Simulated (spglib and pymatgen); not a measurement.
```yaml
crystal:
  lattice:
    - [5.51163, -5.11942, 0.00000]
    - [5.51163, 5.11942, 0.00000]
    - [-4.83218, 0.00000, 5.56144]
  atoms:
    - { symbol: K, position: [0.79217, 0.20783, 0.25000] }
    - { symbol: K, position: [0.20783, 0.79217, 0.75000] }
    - { symbol: Sc, position: [0.22104, 0.77896, 0.25000] }
    - { symbol: Sc, position: [0.77896, 0.22104, 0.75000] }
    - { symbol: W, position: [0.29714, 0.30678, 0.29802] }
    - { symbol: W, position: [0.70286, 0.69322, 0.70198] }
    - { symbol: W, position: [0.69322, 0.70286, 0.20198] }
    - { symbol: W, position: [0.30678, 0.29714, 0.79802] }
    - { symbol: O, position: [0.37996, 0.24420, 0.06215] }
    - { symbol: O, position: [0.62004, 0.75580, 0.93785] }
    - { symbol: O, position: [0.75580, 0.62004, 0.43785] }
    - { symbol: O, position: [0.24420, 0.37996, 0.56215] }
    - { symbol: O, position: [0.66924, 0.96122, 0.39598] }
    - { symbol: O, position: [0.33076, 0.03878, 0.60402] }
    - { symbol: O, position: [0.03878, 0.33076, 0.10402] }
    - { symbol: O, position: [0.96122, 0.66924, 0.89598] }
    - { symbol: O, position: [0.39211, 0.62421, 0.44851] }
    - { symbol: O, position: [0.60789, 0.37579, 0.55149] }
    - { symbol: O, position: [0.37579, 0.60789, 0.05149] }
    - { symbol: O, position: [0.62421, 0.39211, 0.94851] }
    - { symbol: O, position: [0.25329, 0.03257, 0.20813] }
    - { symbol: O, position: [0.74671, 0.96743, 0.79187] }
    - { symbol: O, position: [0.96743, 0.74671, 0.29187] }
    - { symbol: O, position: [0.03257, 0.25329, 0.70813] }
```

### Question
Convert this structure to an XYZ file.

### Answer

```xyz
24
Lattice="5.5116 -5.1194 0.0000 5.5116 5.1194 0.0000 -4.8322 0.0000 5.5614" Properties=species:S:1:pos:R:3 pbc="T T T"
K      4.3036    -2.9915     1.3904
K      1.8875     2.9915     4.1711
Sc     4.3036     2.8562     1.3904
Sc     1.8875    -2.8562     4.1711
W      1.8885     0.0494     1.6574
W      4.3026    -0.0494     3.9040
W      6.7187     0.0494     1.1233
W     -0.5276    -0.0494     4.4381
O      3.1398    -0.6950     0.3456
O      3.0512     0.6950     5.2158
O      5.4673    -0.6950     2.4351
O      0.7237     0.6950     3.1264
O      7.0730     1.4948     2.2022
O     -0.8820    -1.4948     3.3592
O      1.5341     1.4948     0.5785
O      4.6569    -1.4948     4.9829
O      3.4343     1.1882     2.4944
O      2.7568    -1.1882     3.0671
O      5.1729     1.1882     0.2864
O      1.0182    -1.1882     5.2751
O      0.5698    -1.1300     1.1575
O      5.6212     1.1300     4.4039
O      8.0373    -1.1300     1.6232
O     -1.8463     1.1300     3.9382
```

Coordinates from mp-1211497 of the Materials Project (computed, not measured). Analysis: spglib and pymatgen, 0.01 Å.
